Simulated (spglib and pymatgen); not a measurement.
LiCu3 in P6₃/mmc

Space group P6₃/mmc (No. 194); a = b = 5.0682 Å, c = 4.1616 Å, α = β = 90.00°, γ = 120.00°

| atom | site | symmetry | x | y | z |
|---|---|---|---|---|---|
| Li | 2d | -6m2 | 0.6667 | 0.3333 | 0.2500 |
| Cu | 6h | mm2 | 0.1659 | 0.3319 | 0.2500 |

In a 2×2×2 supercell of the conventional cell, repeated periodically, the Li atom at (0.6667, 0.3333, 0.2500) of the first cell is removed; no atom relaxes.

Problem. Which space group has the crystal after this change?

Solution. Hexagonal, point group -6m2 (order 12, from 24), Pearson symbol hP63. (No energy is implied.) Sites in one of the equivalent settings:

Space group P-6m2 (No. 187); a = b = 10.136 Å, c = 8.323 Å, α = β = 90.00°, γ = 120.00°

```tsv
atom	site	symmetry	x	y	z
Li	6n	.m.	0.3333	0.1667	0.2500
Li	2h	3m.	0.3333	0.6667	0.2500
Li	1b	-6m2	0.0000	0.0000	0.5000
Li	3j	mm2	0.0000	0.5000	0.0000
Li	3k	mm2	0.5000	0.5000	0.5000
Cu	6l	m..	0.0007	0.2504	0.0000
Cu	6m	m..	0.0007	0.2504	0.5000
Cu	3j	mm2	0.5007	0.2504	0.0000
Cu	3k	mm2	0.5007	0.2504	0.5000
Cu	3j	mm2	0.2496	0.4993	0.0000
Cu	3k	mm2	0.2496	0.4993	0.5000
Cu	6n	.m.	0.0837	0.1674	0.2500
Cu	12o	1	0.0837	0.4163	0.2500
Cu	6n	.m.	0.5837	0.1674	0.2500
```

Coordinates from mp-1185338 of the Materials Project (computed, not measured). (spglib and pymatgen; tolerance 0.01 Å.)
